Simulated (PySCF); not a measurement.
Gas-phase reaction: 3 BH2F = B2H6 + 2 F + BF

Energies from PySCF (xtb for GFN2), thermal terms from the rigid-rotor harmonic-oscillator model, ideal gas at 1 bar. † marks an energy on the PBE0/def2-TZVP geometry and frequencies; other levels use their own. CCSD(T) freezes the core. Open shells (unrestricted): F (multiplicity 2, electronic degeneracy 6); the rest are closed-shell singlets. GFN2 has no spin-polarisation term. Spin-orbit splitting is ignored; it lowers the true energy and changes the entropy of F. BH2F: computed as isolated molecules; such fragments, hydroxides, amides, oligomers or adducts are transient or little studied in the gas. CCSD(T) isn't extrapolated to the basis-set limit; its ΔH°(298 K) is 985.7 kJ in def2-SVP and 992.0 kJ in def2-TZVPP. The harmonic model lacks anharmonicity and excited electronic states, which grow with temperature; levels with a mode under 35 cm⁻¹ are left out.

ΔH° and ΔS° at 298 K: BLYP/def2-TZVP† 1045 kJ, 86 J/K; CCSD(T)/def2-TZVPP† 992 kJ, 86 J/K; GFN2-xTB 1132 kJ, 86 J/K; HF/def2-TZVP† 833 kJ, 86 J/K; M06-2X/def2-TZVP† 1031 kJ, 86 J/K.

Problem. With the heat capacities included, give log10 K (1 bar) at 600, 800, 1800, 2000, 2500 K from BLYP/def2-TZVP†, CCSD(T)/def2-TZVPP†, GFN2-xTB, HF/def2-TZVP†, M06-2X/def2-TZVP†.

Solution. 
```csv
T (K),BLYP/def2-TZVP†,CCSD(T)/def2-TZVPP†,GFN2-xTB,HF/def2-TZVP†,M06-2X/def2-TZVP†
600,-86.3,-81.7,-93.9,-67.8,-85.1
800,-63.4,-60.0,-69.2,-49.6,-62.5
1800,-25.1,-23.5,-27.6,-18.9,-24.7
2000,-22.0,-20.6,-24.3,-16.4,-21.6
2500,-16.4,-15.3,-18.2,-11.9,-16.1
```
